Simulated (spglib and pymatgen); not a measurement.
Space group P-1 (No. 2); a = 6.5216 Å, b = 6.6169 Å, c = 6.6981 Å, α = 98.74°, β = 102.54°, γ = 119.20°

| atom | site | symmetry | x | y | z |
|---|---|---|---|---|---|
| Ni | 2i | 1 | 0.2799 | 0.6430 | 0.2985 |
| Ni | 2i | 1 | 0.5858 | 0.7285 | 0.1059 |
| Ni | 2i | 1 | 0.5559 | 0.4446 | 0.3362 |
| Ni | 2i | 1 | 0.6142 | 0.0828 | 0.3516 |
| Ni | 2i | 1 | 0.2059 | 0.0049 | 0.1023 |
| Ni | 2i | 1 | 0.0471 | 0.2071 | 0.2994 |
| Ni | 2i | 1 | 0.8258 | 0.3754 | 0.1026 |
| Ni | 2i | 1 | 0.0163 | 0.1962 | 0.6628 |
| Ge | 1g | -1 | 0.0000 | 0.5000 | 0.5000 |
| P | 2i | 1 | 0.1728 | 0.3356 | 0.0313 |
| P | 2i | 1 | 0.3303 | 0.1696 | 0.4985 |
| P | 1d | -1 | 0.5000 | 0.0000 | 0.0000 |

Problem. Which lines does a powder of this crystal give with neutron radiation (λ = 1.5401 Å)?

Solution. Simulated powder pattern, neutron, λ = 1.5401 Å (kinematic, ideal powder, no thermal factors, coherent scattering alone; the 30 strongest lines at most, above 1 %, up to 2θ = 90°):

| 2θ (°) | d (Å) | I/Imax (%) | hkl |
|---|---|---|---|
| 40.86 | 2.206 | 36 | (201) |
| 41.65 | 2.166 | 22 | (2 1 -1) |
| 42.54 | 2.123 | 35 | (1 -3 0) |
| 42.61 | 2.119 | 34 | (1 1 -3) |
| 42.93 | 2.104 | 21 | (3 -2 0) |
| 42.97 | 2.103 | 19 | (-3 2 1) |
| 43.02 | 2.100 | 31 | (-1 2 2) |
| 43.52 | 2.077 | 24 | (003) |
| 43.55 | 2.076 | 44 | (1 2 -2) |
| 44.15 | 2.049 | 31 | (2 -2 2) |
| 44.32 | 2.041 | 20 | (120) |
| 45.06 | 2.009 | 34 | (2 -1 2) |
| 45.27 | 2.001 | 19 | (-2 0 3) |
| 46.47 | 1.952 | 100 | (-2 1 3) |
| 47.15 | 1.925 | 71 | (0 -3 1) |
| 47.96 | 1.895 | 85 | (-3 0 1) |
| 48.11 | 1.889 | 87 | (1 -2 3) |
| 48.13 | 1.888 | 24 | (-1 3 1) |
| 48.18 | 1.887 | 80 | (3 -3 0) |
| 48.37 | 1.880 | 93 | (112) |
| 50.36 | 1.810 | 22 | (1 2 -3)+(3 -1 1) |
| 72.56 | 1.301 | 25 | (4 -2 2) |
| 76.31 | 1.246 | 39 | (005)+(1 -5 2) |
| 77.16 | 1.235 | 29 | (230) |
| 79.30 | 1.207 | 24 | (2 -5 3) |
| 79.70 | 1.202 | 19 | (5 -3 1) |
| 80.63 | 1.190 | 19 | (-5 3 3) |
| 83.75 | 1.154 | 19 | (0 -5 2) |
| 88.21 | 1.106 | 22 | (1 -5 4) |
| 88.63 | 1.102 | 22 | (3 -6 1) |

Structure: Materials Project mp-1210211, relaxed with DFT. By spglib and pymatgen, symprec 0.01 Å.
